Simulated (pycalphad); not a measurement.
## Phase fractions of Al-14.27Sn-1.473Zn (wt.%)

Source of the numbers: pycalphad with the COST 507 light-alloy database (1999); pressure 1 atm. The data set is of 1999 and partly superseded. Phase fractions are per mole of atoms.

| T (K) | liquid | fcc | bct (Sn) |
|---|---|---|---|
| 940 | 1.000 | - | - |
| 900 | [?] | [?] | - |
| 860 | 0.139 | 0.861 | - |
| 820 | 0.062 | 0.938 | - |
| 780 | 0.051 | 0.949 | - |
| 740 | 0.046 | 0.954 | - |
| 700 | 0.043 | 0.957 | - |
| 660 | [?] | [?] | - |
| 620 | 0.040 | 0.960 | - |
| 580 | 0.039 | 0.961 | - |
| 540 | 0.039 | 0.961 | - |
| 500 | 0.038 | 0.962 | - |
| 460 | - | 0.963 | 0.037 |
| 420 | - | 0.963 | 0.037 |
| 380 | - | 0.963 | 0.037 |

Question: What belongs in the gaps?

Answer: 
- 900, liquid: 0.630
- 900, fcc: 0.370
- 660, liquid: 0.041
- 660, fcc: 0.959
